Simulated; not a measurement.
## RbSb4F13 (I4/m): the dielectric response by several routes

Wanted: ε∞ of RbSb4F13 (I4/m) from perturbation theory, a sum over states and the RPA step of G0W0, with cost.

Calculated with an electronic-structure code; linear response on PBE, plane waves, PAW.

## Step 1: The starting structure

The structure is tetragonal, space group I4/m (No. 87). Conventional cell: a = 9.635 Å, b = 9.635 Å, c = 6.563 Å, α = 90.00°, β = 90.00°, γ = 90.00°. Nearest to Rb lie 10 F at 2.92 to 3.28 Å. Nearest to Sb lie 3 F at 1.97 to 2.00 Å. Nearest to F lie 4 Sb at 2.67 Å and 8 F at 2.71 Å and 2 Rb at 3.28 Å. F has 1 Sb at 2.00 Å nearest. F has 2 Sb at 1.97 to 2.90 Å and 1 Rb at 2.92 Å nearest. Farther neighbours and most contacts between anions are not listed.

Geometry: measured cell, ions relaxed with PBE. The runs that relaxed it are not among those shown. Spin-orbit coupling is left out unless a step names it.

## Step 2: Response to a homogeneous field

ε∞ sets how strongly the crystal screens. Perturbation theory gives it with local fields and without a sum over empty bands.

This step: dielectric response by perturbation theory, PBE, plane waves, PAW; PAW set soft_1.

input.yaml reads:

```yaml
crystal:
  lattice:
    - [-4.8175, 4.8175, 3.2815]
    - [4.8175, -4.8175, 3.2815]
    - [4.8175, 4.8175, -3.2815]
  atoms:
    - { symbol: Rb, position: [0.5, 0.5, 0.0] }
    - { symbol: Sb, position: [0.0063970689, 0.2770921314, 0.2834892002] }
    - { symbol: Sb, position: [0.2770921314, 0.9936029311, 0.2706950625] }
    - { symbol: Sb, position: [0.9936029311, 0.7229078686, 0.7165107998] }
    - { symbol: Sb, position: [0.7229078686, 0.0063970689, 0.7293049375] }
    - { symbol: F, position: [0.0, 0.0, 0.0] }
    - { symbol: F, position: [0.5614796371, 0.8766087358, 0.4380883729] }
    - { symbol: F, position: [0.8766087358, 0.4385203629, 0.3151290987] }
    - { symbol: F, position: [0.4385203629, 0.1233912642, 0.5619116271] }
    - { symbol: F, position: [0.1233912642, 0.5614796371, 0.6848709013] }
    - { symbol: F, position: [0.4300990428, 0.3344864191, 0.3207384218] }
    - { symbol: F, position: [0.3344864191, 0.0137479972, 0.9043873762] }
    - { symbol: F, position: [0.0137479972, 0.109360621, 0.6792615782] }
    - { symbol: F, position: [0.109360621, 0.4300990428, 0.0956126238] }
    - { symbol: F, position: [0.5699009572, 0.6655135809, 0.6792615782] }
    - { symbol: F, position: [0.6655135809, 0.9862520028, 0.0956126238] }
    - { symbol: F, position: [0.9862520028, 0.890639379, 0.3207384218] }
    - { symbol: F, position: [0.890639379, 0.5699009572, 0.9043873762] }
kpoints:
  mp_grid: { grid: [4, 4, 4] }
hamiltonian:
  xc: pbe
  pseudopotentials: { kind: paw, paw: { folder: soft_1 } }
scf:
  occupations: { method: fixed }
dielectric: {}
```

On the command line:

```console
$ dft run input.yaml --threads 2 --pin off --max-ram 92160MiB --backend cuda --events-out ev --progress --plain --runs-dir out --devices 1 --max-vram 13GiB
```

Numbers of over 12 decimals in the logs are rounded to 6 here.

Log:

```text
GPUs: using 1 of 1 available (devices: 1).
Engine: dft, x86_64-unknown-linux-gnu
Pseudopotentials: kind: paw
Pseudopotential: Rb, paw, valence charge 9, recommended cutoff 420 eV (normal), soft_1/Rb.paw
Pseudopotential: Sb, paw, valence charge 15, recommended cutoff 420 eV (normal), soft_1/Sb.paw
Pseudopotential: F, paw, valence charge 7, recommended cutoff 420 eV (normal), soft_1/F.paw
Functional definition: PBE
  parameter kappa = 0.804
  parameter beta = 0.066725
  exchange = pbe_x(kappa = kappa, mu = beta*pi^2/3)
  correlation = pbe_c(beta = beta)
device memory: the entry about to start is reckoned to put 4.1 GiB on a device that reports 46.3 GiB free (of which the cap on the GPU budget leaves the run 13.0 GiB)
GPU FFT provider: cuFFT
GPU libraries: cuBLAS 13.8.2, cuFFT 12.4.0, cuSOLVER 12.3.4
Crystal: 18 atoms, lattice volume = 304.632 Å³
Basis set: ecut = 420 eV, 5959 PW (Γ), exchange–correlation on 108×108×108 points (8 copies of the dense FFT grid, shifted against one another)
Bands: 98, of which v1, the nominal top of the filled ones, is band 80 counted from 1 (79 counted from 0)
Symmetry: 8 space group operations
k-points: 36 of 64 (irreducible under 1 space group operation, time reversal used)
Non-local potential: Rb, projectors of the file, l = 0: 3, l = 1: 2, l = 2: 2
Non-local potential: Sb, projectors of the file, l = 0: 2, l = 1: 2, l = 2: 2, l = 3: 1
Non-local potential: F, projectors of the file, l = 0: 2, l = 1: 2, l = 2: 1
PAW form: soft (Blöchl's): semilocal exchange-correlation on the pseudo side does not see the compensation charge
PAW one-centre angular grid: Rb, 110 points (default); XC on 64 Gauss nodes
PAW one-centre angular grid: Sb, 590 points (default); XC on 64 Gauss nodes
PAW one-centre angular grid: F, 110 points (default); XC on 64 Gauss nodes
Initial density: superposition of atomic densities (chi_scale 0.1, normalization cell, long waves kept (reshape's long-wave potential 0.05 eV rms))
Initial wavefunctions: pseudopotential atomic-orbital guess
GPU buffer pool allocated for 157464 grid points (all kernels)
GPU transforms: local potential and band sums: pruned to the plane-wave sphere, on 54×54×54
Functional: x = pbe(κ = 0.804, μ = 0.219515), c = pbe(β = 0.066725)
SCF iter   1: F=—  HF=-39728.622087 eV  |F-HF|=—  |Δ(HF+E_count)|=         —  Δρ=9.61e-2  dr2=2.50e1  ethr=3.10e-3  ⟨swp⟩=4.5  Hψ=13367  notcnv=0  defer=533
preconditioner: auto → Resta (q_TF=auto, 2.451 Å⁻¹)  ε∞=3.9  [insulator: Δε(μ)=4.035 eV  Ē_g=13.472 eV  n_scr=70 (ndim 8)  ℏωp=23.1 eV  f_vac=0.078  ε∞_Penn≈3.9]
SCF iter   2: F=—  HF=-39721.696393 eV  |F-HF|=—  |Δ(HF+E_count)|=    6.93e0  Δρ=3.66e-2  dr2=4.16e0  ethr=3.10e-3  ⟨swp⟩=3.0  Hψ=7479  notcnv=0  defer=399
SCF iter   3: F=—  HF=-39720.733863 eV  |F-HF|=—  |Δ(HF+E_count)|=   9.63e-1  Δρ=1.53e-2  dr2=1.25e0  ethr=2.60e-3  ⟨swp⟩=3.0  Hψ=6397  notcnv=0  defer=489
SCF iter   4: F=—  HF=-39720.333524 eV  |F-HF|=—  |Δ(HF+E_count)|=   4.00e-1  Δρ=5.01e-3  dr2=1.34e-1  ethr=7.80e-4  ⟨swp⟩=2.6  Hψ=5537  notcnv=0  defer=554
SCF iter   5: F=—  HF=-39720.312622 eV  |F-HF|=—  |Δ(HF+E_count)|=   2.09e-2  Δρ=4.68e-3  dr2=5.07e-2  ethr=8.37e-5  ⟨swp⟩=2.0  Hψ=6304  notcnv=0  defer=572
SCF iter   6: F=—  HF=-39720.303712 eV  |F-HF|=—  |Δ(HF+E_count)|=   8.91e-3  Δρ=1.56e-3  dr2=6.69e-3  ethr=3.17e-5  ⟨swp⟩=2.6  Hψ=4951  notcnv=0  defer=575
SCF iter   7: F=—  HF=-39720.303348 eV  |F-HF|=—  |Δ(HF+E_count)|=   3.65e-4  Δρ=3.23e-4  dr2=4.53e-4  ethr=4.18e-6  ⟨swp⟩=2.0  Hψ=5833  notcnv=0  defer=575
SCF iter   8: F=—  HF=-39720.303795 eV  |F-HF|=—  |Δ(HF+E_count)|=   4.47e-4  Δρ=1.94e-4  dr2=8.08e-5  ethr=2.83e-7  ⟨swp⟩=2.0  Hψ=4994  notcnv=0  defer=570
SCF iter   9: F=—  HF=-39720.303518 eV  |F-HF|=—  |Δ(HF+E_count)|=   2.77e-4  Δρ=8.04e-5  dr2=1.41e-5  ethr=5.05e-8  ⟨swp⟩=2.0  Hψ=4998  notcnv=0  defer=366
SCF iter  10: F=—  HF=-39720.304650 eV  |F-HF|=—  |Δ(HF+E_count)|=   1.13e-3  Δρ=2.07e-5  dr2=1.27e-6  ethr=8.82e-9  ⟨swp⟩=2.0  Hψ=4639  notcnv=0  defer=366
SCF iter  11: F=—  HF=-39720.304651 eV  |F-HF|=—  |Δ(HF+E_count)|=   1.19e-6  Δρ=4.62e-6  dr2=6.17e-8  ethr=7.92e-10  ⟨swp⟩=2.0  Hψ=5187  notcnv=0  defer=366
SCF iter  12: F=—  HF=-39720.304652 eV  |F-HF|=—  |Δ(HF+E_count)|=   5.51e-8  Δρ=3.92e-6  dr2=3.06e-8  ethr=3.86e-11  ⟨swp⟩=2.1  Hψ=5322  notcnv=0  defer=366
SCF iter  13: F=—  HF=-39720.304652 eV  |F-HF|=—  |Δ(HF+E_count)|=  1.46e-10  Δρ=7.56e-7  dr2=1.66e-9  ethr=1.91e-11  ⟨swp⟩=2.0  Hψ=5286  notcnv=0  defer=366
SCF iter  14: F=—  HF=-39720.304652 eV  |F-HF|=—  |Δ(HF+E_count)|=  3.64e-10  Δρ=2.16e-7  dr2=1.82e-10  ethr=1.04e-12  ⟨swp⟩=2.0  Hψ=4725  notcnv=0  defer=366
SCF iter  15: F=-39720.304652 eV  HF=-39720.304652 eV  |F-HF|=7.28e-11  |Δ(HF+E_count)|=  1.75e-10  Δρ=2.19e-7  dr2=9.58e-11  ethr=1.00e-12  ⟨swp⟩=14.0  Hψ=17581  notcnv=0
SCF 1 converged in 15 iterations: F = -39720.304652 eV  dr2 = 9.58e-11
  greatest PAW one-centre occupation: 0.997 electrons in one spin orbital (limit 2), on the Sb atom at site 4 (counted from 0), in its partial waves of l = 2
the response reads at least the filled bands of the reference SCF and the lowest empty band at each k-point, and that SCF's band table does not vouch for those bands. The notice of the band table in this run's record says why
device memory: the entry about to start is reckoned to put 1.4 GiB on a device that reports 53.6 GiB free (of which the cap on the GPU budget leaves the run 12.7 GiB)
NSCF: frozen V_eff on 1 k-points
device memory: the entry about to start is reckoned to put 0.1 GiB (of the 0.4 GiB reckoned in all, the device holds 0.4 GiB already) on a device that reports 53.6 GiB free (of which the cap on the GPU budget leaves the run 12.7 GiB)
device memory: the entry about to start is reckoned to put 4.6 GiB (of the 4.9 GiB reckoned in all, the device holds 0.4 GiB already) on a device that reports 53.5 GiB free (of which the cap on the GPU budget leaves the run 12.7 GiB)
DFPT response loops at Γ: preconditioner auto → Resta (q_TF=auto, 2.451 Å⁻¹)  ε∞=3.6 (no band partly filled); β = 1.00, the filter's whole step (`scf.mixing.beta` (0.50) is not read by the response loops at its default; to damp them type it under 1.00, their step now; it binds the ground state too); Broyden in place of MSR1
SCF converged after 15 iterations
Free energy (F): -39720.304652 eV
Harris-Foulkes:  -39720.304652 eV  (|F-HF|=7.28e-11)
Internal energy: -39720.304652 eV  (E = F + TS)
E sigma→0 (E₀):  -39720.304652 eV
Fermi energy:    2.887113 eV
--- Per-component energies (eV) ---
  E_band       = -1504.914357
  E_kinetic    = 3390.611964
  E_local      = -16330.623767  (includes V_loc(G=0)·N_el)
  E_nonlocal   = 2870.136100
  E_hartree    = 6362.598543
  E_xc         = -1521.827143
  E_vxc        = -1776.300501  (∫ρ·V_xc dr)
  E_paw        = -23443.391427  (= ΣΔE_a)
  E_vpaw       = -2383.944979  (= ΣTr[D̂ρ^β])
  E_aug_tail   = 0.009679  (compensation charges beyond the density's cutoff)
  E_ewald      = -11047.818601
  E_smearing   = -0.000000  (= −TS)
  E_closure    = -0.000000  (closes the sum)
  Σ components = -39720.304652   (vs F -39720.304652, Δ=0.00e0)
--- Band table (eV; the first three rows and the last of 36) ---
  k-point 0: bands = [... 76 lower, 2.3638, 2.5839, 2.8071, 2.8071, 7.9606, 8.5320, 8.5419, 8.5419, ... 14 higher]
  k-point 1: bands = [... 76 lower, 2.3593, 2.6181, 2.7208, 2.8480, 8.0117, 8.2403, 8.4629, 8.7222, ... 14 higher]
  k-point 2: bands = [... 76 lower, 2.3555, 2.5773, 2.6712, 2.8735, 8.1310, 8.1987, 8.3819, 8.4110, ... 14 higher]
  k-point 35: bands = [... 76 lower, 2.5018, 2.7293, 2.7293, 2.8096, 7.8600, 7.8800, 7.9043, 8.8309, ... 14 higher]
--- Dielectric response (ions clamped): 2 representative field directions + reference, on 36 of 64 k-points (Σ response iterations 23) ---
  k mesh reduced under 1 symmetry operation, with k and −k counted as one. Each operation leaves every solved perturbation unchanged. A smaller set is not considered because the run solves the response to a homogeneous field
  ε∞ (high-frequency dielectric tensor):
        2.752367    -0.000000     0.000000
        0.000000     2.752367     0.000000
        0.000000     0.000000     2.517521
  Born effective charges Z* (e; rows j = field, columns β = displacement):
    site 0:
         1.19472   -0.08549    0.00000
         0.08549    1.19472    0.00000
         0.00000    0.00000    1.59808
    site 1:
         4.07955   -0.29675    0.00000
        -0.21248    3.15726    0.00000
         0.00000    0.00000    2.72899
    site 2:
         3.15726    0.21248    0.00000
         0.29675    4.07955    0.00000
         0.00000    0.00000    2.72899
    site 3:
         4.07955   -0.29675    0.00000
        -0.21248    3.15726    0.00000
         0.00000    0.00000    2.72899
    site 4:
         3.15726    0.21248    0.00000
         0.29675    4.07955    0.00000
         0.00000   -0.00000    2.72899
    site 5:
        -2.01884   -0.17987    0.00000
         0.17987   -2.01884   -0.00000
         0.00000    0.00000   -0.59537
    site 6:
        -1.00215   -0.36324    0.00000
        -0.74445   -1.77899   -0.00000
         0.00000   -0.00000   -0.66678
    site 7:
        -1.77899    0.74445    0.00000
         0.36324   -1.00215    0.00000
         0.00000   -0.00000   -0.66678
    site 8:
        -1.00215   -0.36324    0.00000
        -0.74445   -1.77899   -0.00000
         0.00000   -0.00000   -0.66678
    site 9:
        -1.77899    0.74445    0.00000
         0.36324   -1.00215    0.00000
         0.00000    0.00000   -0.66678
    site 10:
        -1.04796    0.30573   -0.30972
         0.38786   -0.97384    0.13295
        -0.46413    0.17083   -1.15644
    site 11:
        -0.97384   -0.38786   -0.13295
        -0.30573   -1.04796   -0.30972
        -0.17083   -0.46413   -1.15644
    site 12:
        -1.04796    0.30573    0.30972
[...]
site 13:
[...]
site 14:
        -1.04796    0.30573   -0.30972
         0.38786   -0.97384    0.13295
        -0.46413    0.17083   -1.15644
    site 15:
        -0.97384   -0.38786   -0.13295
        -0.30573   -1.04796   -0.30972
        -0.17083   -0.46413   -1.15644
    site 16:
        -1.04796    0.30573    0.30972
         0.38786   -0.97384   -0.13295
         0.46413   -0.17083   -1.15644
    site 17:
        -0.97384   -0.38786    0.13295
        -0.30573   -1.04796    0.30972
         0.17083    0.46413   -1.15644
  Z* charge neutrality: 1.499e-5 e pre-enforcement
  k-mesh period / interband length: 26.3 Å / 0.99 Å = 26.57 at k = (0.2500, 0.2500, 0.2500), direct gap 4.803 eV — 14 or more, which is no proof of convergence
```

The job ended after 91 s (1 × NVIDIA H100 80GB HBM3 (shared by 6 runs) with 2 threads of AMD EPYC 7R13 (Zen 3), shared host; peak memory 3.6 GiB; 2.3 min of CPU time).

One over ε∞ averages 0.37, above the quarter of exact exchange in PBE0, which should therefore fall short.

High-frequency dielectric tensor:

```
2.75 0.00 0.00
0.00 2.75 0.00
0.00 0.00 2.52
```

Born effective charge (e), principal values of the symmetric part by kind of site:

| atom | atoms with these values | low | middle | high | mean |
| --- | --- | --- | --- | --- | --- |
| Rb1 | 1 | 1.19 | 1.19 | 1.60 | 1.33 |
| Sb2 | 4 | 2.73 | 3.09 | 4.15 | 3.32 |
| F6 | 1 | -2.02 | -2.02 | -0.60 | -1.54 |
| F7 | 4 | -2.07 | -0.71 | -0.67 | -1.15 |
| F11 | 8 | -1.67 | -0.91 | -0.60 | -1.06 |

In full for F11:

```
-1.05  0.31 -0.31
 0.39 -0.97  0.13
-0.46  0.17 -1.16
```

## Step 3: Independent-particle spectrum

The independent-particle spectrum shows where the oscillator strength lies, before excitons and local fields.

This step: independent-particle optics on PBE, plane waves, PAW; PAW set soft_1.

input.yaml, as its differences from that of step 2:

```diff
@@ -31,2 +31,4 @@
   occupations: { method: fixed }
-dielectric: {}
+  n_extra_bands: 208
+output:
+  optics: { e_range: [0, 25], de: 0.1, sigma: 0.2 }
```

Log:

```text
[...]
GPUs: using 1 of 1 available (devices: 1).
[...]
GPU FFT provider: cuFFT
GPU libraries: cuBLAS 13.8.2, cuFFT 12.4.0, cuSOLVER 12.3.4
Crystal: 18 atoms, lattice volume = 304.632 Å³
Basis set: ecut = 420 eV, 5959 PW (Γ)
Bands: 288, of which v1, the nominal top of the filled ones, is band 80 counted from 1 (79 counted from 0)
Symmetry: 8 space group operations
[...]
k-points: 14 of 64
[...]
GPU buffer pool allocated for 157464 grid points (all kernels)
[...]
SCF iter   1: F=—  HF=-39728.624429 eV  |F-HF|=—  |Δ(HF+E_count)|=         —  Δρ=9.60e-2  dr2=2.50e1  ethr=3.10e-3  ⟨swp⟩=5.0  Hψ=13832  notcnv=0  defer=2877
[...]
SCF iter  14: F=-39720.304936 eV  HF=-39720.304936 eV  |F-HF|=7.28e-12  |Δ(HF+E_count)|=  1.67e-10  Δρ=5.01e-8  dr2=6.41e-12  ethr=1.00e-12  ⟨swp⟩=14.5  Hψ=37403  notcnv=0
SCF 1 converged in 14 iterations: F = -39720.304936 eV  dr2 = 6.41e-12
[...]
Optics k sum: 0 of 14 k-points
Optics k sum: 1 of 14 k-points
[...]
Optics k sum: 14 of 14 k-points
[...]
SCF converged after 14 iterations
Free energy (F): -39720.304936 eV
[...]
Internal energy: -39720.304936 eV  (E = F + TS)
E sigma→0 (E₀):  -39720.304936 eV
Fermi energy:    2.887130 eV
[...]
--- Band table (eV; the first three rows and the last of 14) ---
  k-point 0: bands = [... 76 lower, 2.3638, 2.5839, 2.8071, 2.8071, 7.9606, 8.5320, 8.5419, 8.5419, ... 204 higher]
  k-point 1: bands = [... 76 lower, 2.3593, 2.6182, 2.7208, 2.8480, 8.0117, 8.2403, 8.4630, 8.7222, ... 204 higher]
  k-point 2: bands = [... 76 lower, 2.3555, 2.5773, 2.6712, 2.8735, 8.1310, 8.1987, 8.3819, 8.4110, ... 204 higher]
  k-point 13: bands = [... 76 lower, 2.5018, 2.7293, 2.7293, 2.8096, 7.8601, 7.8800, 7.9043, 8.8310, ... 204 higher]
```

The job ended after 54 s (1 × NVIDIA H100 80GB HBM3 (shared by 6 runs) with 2 threads; peak memory 3.6 GiB).

This step gave:

- ε∞ without local fields (xx, yy, zz): 3.072, 3.072, 3.077
- electrons in the f-sum (xx, yy, zz): 110.3, 110.3, 110.2
- bands in the explicit sum (the static value is completed to all bands): 288

The sum gives ε∞ = 3.07 and 3.08 without local fields.

The ε₂ has structure finer than the step of the table below, so its rows give means over 1 eV, whole bins alone (the curve runs from 0 to 25 eV). Peaks (eV: height): xx=yy 5.3: 4.23, 6.3: 4.17, 17.3: 1.83, 18.2: 2.08; zz 5.7: 6.71, 6.6: 4.14, 8.5: 3.13, 11.5: 1.94, 18.6: 2.44.

Independent particles, no local fields, Gaussian width 0.2 eV. Table of ε₂ by photon energy; means over each step:

| photon energy (eV) | xx=yy | zz |
| --- | --- | --- |
| 4 | 3.6e-4 | 9.4e-6 |
| 5 | 1.99 | 1.08 |
| 6 | 3.20 | 4.47 |
| 7 | 2.82 | 2.53 |
| 8 | 2.82 | 2.27 |
| 9 | 2.38 | 2.47 |
| 10 | 1.54 | 1.46 |
| 11 | 0.847 | 1.10 |
| 12 | 0.518 | 0.999 |
| 13 | 0.942 | 1.14 |
| 14 | 1.07 | 1.13 |
| 15 | 1.09 | 1.28 |
| 16 | 1.07 | 1.03 |
| 17 | 1.57 | 0.982 |
| 18 | 1.66 | 2.04 |
| 19 | 1.33 | 1.54 |
| 20 | 0.975 | 0.781 |
| 21 | 0.885 | 0.679 |
| 22 | 0.684 | 0.587 |
| 23 | 0.550 | 0.543 |
| 24 | 0.483 | 0.508 |

The loss function has structure finer than the step of the table below, so its rows give means over 1 eV, whole bins alone (the curve runs from 0 to 25 eV). Peaks (eV: height): xx=yy 10.4: 0.836, 17.6: 0.526, 22.1: 1.08; zz 6.9: 0.380, 10.3: 1.17, 11.8: 0.735, 15.8: 0.509, 19.7: 1.20.

Independent particles, no local fields, Gaussian width 0.2 eV. The loss function by photon energy; means over each step:

| photon energy (eV) | xx=yy | zz |
| --- | --- | --- |
| 4 | 1.7e-5 | 0 |
| 5 | 0.0536 | 0.0162 |
| 6 | 0.146 | 0.173 |
| 7 | 0.234 | 0.313 |
| 8 | 0.276 | 0.222 |
| 9 | 0.377 | 0.380 |
| 10 | 0.645 | 0.660 |
| 11 | 0.707 | 0.301 |
| 12 | 0.329 | 0.510 |
| 13 | 0.258 | 0.328 |
| 14 | 0.371 | 0.412 |
| 15 | 0.354 | 0.414 |
| 16 | 0.342 | 0.480 |
| 17 | 0.345 | 0.324 |
| 18 | 0.426 | 0.327 |
| 19 | 0.748 | 0.712 |
| 20 | 0.799 | 1.12 |
| 21 | 0.902 | 1.02 |
| 22 | 1.04 | 0.910 |
| 23 | 0.951 | 0.846 |
| 24 | 0.832 | 0.829 |

(Continued in part 2 of 2.)

[Paths, hosts, dates, memory and timing lines, banners, echoed tables and standing remarks are left out of the program output.]

[Logs are printed without paths, hosts, clocks, repeated set-up lines and the standing remarks that a program may print on its own settings, such as how far it seeks lower states.]

[Runs of the session that timed out or met a known fault of the program may be left out.]

[Cells called generated may have been cut or substituted from an entry of the Crystallography Open Database or the Materials Project.]

[Hosts, paths, dates, database ids (printed as entryN), source tags and the programs' standing remarks are cut or masked in the printed files.]
